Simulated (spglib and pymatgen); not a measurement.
# TaCl$_{4}$F structure problem

An unreduced description of a crystal follows.

```xyz
24
Lattice="12.8037 0.0000 0.0000 0.0000 12.8037 0.0000 -6.4019 6.4019 4.1043" Properties=species:S:1:pos:R:3 pbc="T T T"
Cl    -0.8166    14.9529     2.2815
Cl    -3.2047    12.2535     2.6347
Cl     1.4406     7.1326     1.1060
Cl    -4.5095     6.8437     3.0492
Cl     5.5948     9.2318     2.6960
Cl     6.8758    10.9883     0.1205
Cl     6.5773    16.2577     2.6960
Cl     3.8779     5.8421     3.0492
Cl     2.5731    13.2360     2.6347
Cl    10.0069     8.9121     0.9797
Cl     2.1652     3.7737     0.9797
Cl     8.6553     2.4220     0.2468
Cl    10.7315     5.5532     1.1060
Cl     0.1849    10.5366     2.2815
Cl     5.2963     1.6975     0.1205
Cl     3.5169    10.2638     0.2468
F      5.0355     4.7648     0.5709
F      7.1366     7.9210     0.5709
F      7.6641     5.2924     0.6555
F      4.5080     7.3934     0.6555
Ta     8.9506     6.9227     0.8374
Ta     3.2215     5.7631     0.8374
Ta     5.5063     9.2075     0.3890
Ta     6.6658     3.4783     0.3890
```

Reduce this cell to its standard setting and name the space group.

Tetragonal, point group -4, Pearson symbol tI48; the primitive cell holds 24 atoms. Sites, in one of the equivalent choices of origin:

Space group I-4 (No. 82); a = b = 12.8037 Å, c = 8.2086 Å, α = β = γ = 90.00°

```tsv
atom	site	symmetry	x	y	z
Ta	8g	1	0.2237	0.4547	0.2227
Cl	8g	1	0.2744	0.0384	0.0037
Cl	8g	1	0.3062	0.2993	0.2054
Cl	8g	1	0.0617	0.1372	0.3100
Cl	8g	1	0.5391	0.1725	0.0468
F	8g	1	0.0820	0.3767	0.2551
```

The structure is the DFT-relaxed one (GGA, GGA+U or r2SCAN) of Materials Project entry mp-27854. (spglib and pymatgen; tolerance 0.01 Å.)
